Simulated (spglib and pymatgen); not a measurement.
Space group Ima2 (No. 46); a = 23.169 Å, b = 5.518 Å, c = 5.415 Å, α = β = γ = 90.00°

```json
[
 {"atom": "Sr", "site": "8c", "symmetry": "1", "x": "0.6512", "y": "0.0153", "z": "0.4978"},
 {"atom": "Dy", "site": "4a", "symmetry": "..2", "x": "0.0000", "y": "0.0000", "z": "0.5003"},
 {"atom": "Ga", "site": "4b", "symmetry": "m..", "x": "0.2500", "y": "0.4317", "z": "0.4589"},
 {"atom": "Cu", "site": "8c", "symmetry": "1", "x": "0.0715", "y": "0.0006", "z": "0.0004"},
 {"atom": "O", "site": "8c", "symmetry": "1", "x": "0.0611", "y": "0.7489", "z": "0.2497"},
 {"atom": "O", "site": "8c", "symmetry": "1", "x": "0.6762", "y": "0.0446", "z": "0.0235"},
 {"atom": "O", "site": "8c", "symmetry": "1", "x": "0.0649", "y": "0.2505", "z": "0.2503"},
 {"atom": "O", "site": "4b", "symmetry": "m..", "x": "0.2500", "y": "0.3834", "z": "0.1070"}
]
```

Q: How many optical modes are there at Γ, of which symmetry, and which show in IR and Raman spectra?

A: Point group mm2, 26 atoms in the primitive cell, 78 modes. Γ = 20A1 + 18A2 + 19B1 + 21B2. Acoustic: A1 + B1 + B2. IR active: 19A1 + 18B1 + 20B2. Raman active: 19A1 + 18A2 + 18B1 + 20B2. Silent: none. (Labels as in phonopy's character tables, standard setting.)

Coordinates from mp-653925 of the Materials Project (computed, not measured). Worked out with spglib and pymatgen to 0.01 Å.
